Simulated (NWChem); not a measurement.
A series in which one site is exchanged, each optimised at B3LYP/6-31G* with NWChem, gas phase unless a solvent is named. Pople sets run with spherical d functions. This build's default masses of Se (78.918 u) and Br (79.917 u) are each other's, which moves their modes by up to 0.6 %.

A: Fc1ccc(Cl)o1 (C₄H₂ClFO; site = Cl)
B: Fc1ccc(Br)o1 (C4H2BrFO; site = Br)
C: Fc1oc(cc1)F (C₄H₂F₂O; site = F)
D: c1cc(F)oc1 (C₄H₃FO; site = H)

```json
[
 {"quantity": "highest harmonic frequency (cm⁻¹), B3LYP/6-31G*", "A": "3303", "B": "3302", "C": "___", "D": "3318"},
 {"quantity": "vertical ionisation energy, ΔSCF, PBE0/def2-SVP (eV)", "A": "8.80", "B": "8.71", "C": "___", "D": "8.97"},
 {"quantity": "static polarisability, PBE0/def2-SVPD (bohr³)", "A": "62.0", "B": "69.8", "C": "___", "D": "47.2"},
 {"quantity": "SMD solvation free energy in water, B3LYP/6-31G* (kcal/mol)", "A": "1.2", "B": "0.5", "C": "___", "D": "0.9"},
 {"quantity": "SMD solvation free energy in n-hexane, B3LYP/6-31G* (kcal/mol)", "A": "-3.0", "B": "-3.8", "C": "___", "D": "-2.4"}
]
```

Q: Fill in the missing entries.

A: 
- highest harmonic frequency (cm⁻¹), B3LYP/6-31G*, C: 3305
- vertical ionisation energy, ΔSCF, PBE0/def2-SVP (eV), C: 9.03
- static polarisability, PBE0/def2-SVPD (bohr³), C: 47.5
- SMD solvation free energy in water, B3LYP/6-31G* (kcal/mol), C: 2.1
- SMD solvation free energy in n-hexane, B3LYP/6-31G* (kcal/mol), C: -1.7
